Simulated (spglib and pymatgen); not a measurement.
Film: Li(SiRh)2, P4/mbm (No. 127), a = b = 6.9888 Å, c = 2.7407 Å, α = β = γ = 90.00°.

Substrate: Pt, Fm-3m (No. 225), a = b = c = 3.9432 Å, α = β = γ = 90.00°; face (001).

Question: How well do low-index faces of Li(SiRh)2 match Pt (001)? Give a small common cell within about 3 % in length and 1 % in angle.

Answer: This is not unique; one that fits is lattice matching after Zur and McGill, cells up to 250 Å², about 3 % in length and 1 % in angle, strain as put on the film; geometry alone, chemistry at the interface ignored.

| film face | film meshes | substrate meshes | area (Å²) | side 1 (Å) | side 2 (Å) | angle (°) | strain 1 (%) | strain 2 (%) |
|---|---|---|---|---|---|---|---|---|
| (001) | 2 | 13 | 101.1 | 10.05 | 10.05 | 90.0 | +1.7 | +1.7 |
| (100) | 2 | 5 | 38.9 | 2.79 | 13.94 | 90.0 | +1.7 | -0.3 |
| (110) | 2 | 7 | 54.4 | 2.79 | 19.52 | 90.0 | +1.7 | -1.3 |
| (101) | none | – | – | – | – | – | – | – |

Pt: The structure is the DFT-relaxed one (GGA, GGA+U or r2SCAN) of Materials Project entry mp-126.

Structure: Materials Project mp-975044, relaxed with DFT. Analysis: spglib and pymatgen, 0.01 Å.
